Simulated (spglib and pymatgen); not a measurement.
```cif
data_Co28Hf8
_chemical_formula_sum 'Hf8 Co28'
_space_group_name_H-M_alt 'C2/m'
_space_group_IT_number 12
_space_group_name_Hall '-C 2y'
_cell_length_a 4.63104
_cell_length_b 8.29733
_cell_length_c 12.06913
_cell_angle_alpha 90.000
_cell_angle_beta 94.414
_cell_angle_gamma 90.000
loop_
_atom_site_label
_atom_site_type_symbol
_atom_site_symmetry_multiplicity
_atom_site_Wyckoff_symbol
_atom_site_fract_x
_atom_site_fract_y
_atom_site_fract_z
_atom_site_occupancy
Hf1 Hf 4 i 0.23980 0.50000 0.11596 1
Hf2 Hf 4 i 0.21006 0.00000 0.61710 1
Co1 Co 8 j 0.01374 0.25020 0.24953 1
Co2 Co 8 j 0.22707 0.16615 0.07726 1
Co3 Co 8 j 0.30171 0.16754 0.42338 1
Co4 Co 4 i 0.26403 0.00000 0.25120 1
```

How many optical modes are there at Γ, of which symmetry, and which show in IR and Raman spectra?

Point group 2/m, 18 atoms in the primitive cell, 54 modes. Γ = 15Ag + 12Bg + 12Au + 15Bu. Acoustic: Au + 2Bu. IR active: 11Au + 13Bu. Raman active: 15Ag + 12Bg. Silent: none. (Labels as in phonopy's character tables, standard setting.)

The structure is the DFT-relaxed one (GGA, GGA+U or r2SCAN) of Materials Project entry mp-1205422. Worked out with spglib and pymatgen to 0.01 Å.
